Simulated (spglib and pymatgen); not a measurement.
Space group P4₂/m (No. 84); a = 9.327 Å, b = 9.327 Å, c = 2.856 Å, α = 90.00°, β = 90.00°, γ = 90.00°

```
atom  site  symmetry       x       y       z
----  ----  --------  ------  ------  ------
Mn      2d     2/m..  0.5000  0.0000  0.0000
Mn      4j       m..  0.2347  0.0183  0.5000
O       4j       m..  0.0848  0.1540  0.5000
O       4j       m..  0.0950  0.4050  0.0000
O       4j       m..  0.3307  0.1134  0.0000
```

Which lines does a powder of this crystal give with neutron radiation (λ = 1.5401 Å)?

Simulated powder pattern, neutron, λ = 1.5401 Å (kinematic, ideal powder, no thermal factors, coherent scattering alone; the 30 strongest lines at most, above 1 %, up to 2θ = 90°):

```csv
2θ (°),d (Å),I/Imax (%),hkl
9.47,9.327,35,(100)
30.27,2.949,12,(130)+(310)
36.87,2.435,39,(201)
38.15,2.356,82,(121)+(211)
38.57,2.332,82,(400)
39.81,2.262,36,(410)+(140)
41.80,2.159,100,(221)
43.34,2.086,29,(420)+(240)
44.09,2.052,9.7,(311)+(131)
47.36,1.917,26,(321)+(231)
48.76,1.865,39,(430)+(500)
49.80,1.829,10.0,(150)+(510)
65.27,1.428,8.6,(002)+(441)
68.67,1.365,9.4,(601)+(202)
69.50,1.351,17,(611)+(161)
71.44,1.319,8.6,(170)+(550)
71.99,1.310,15,(621)+(261)
72.81,1.298,8.4,(451)+(302)
76.05,1.250,22,(631)+(361)
78.45,1.218,55,(402)
79.25,1.207,25,(412)+(142)
80.04,1.197,9.9,(551)+(711)
81.63,1.178,55,(422)+(641)
82.42,1.169,10,(271)+(721)
83.47,1.157,16,(180)+(470)
85.56,1.134,36,(432)+(502)
85.82,1.131,12,(280)+(820)
86.34,1.126,22,(371)+(152)
88.69,1.102,75,(651)+(561)
89.73,1.092,26,(830)+(380)
```

Structure: Materials Project mp-796340, relaxed with DFT. Worked out with spglib and pymatgen to 0.01 Å.
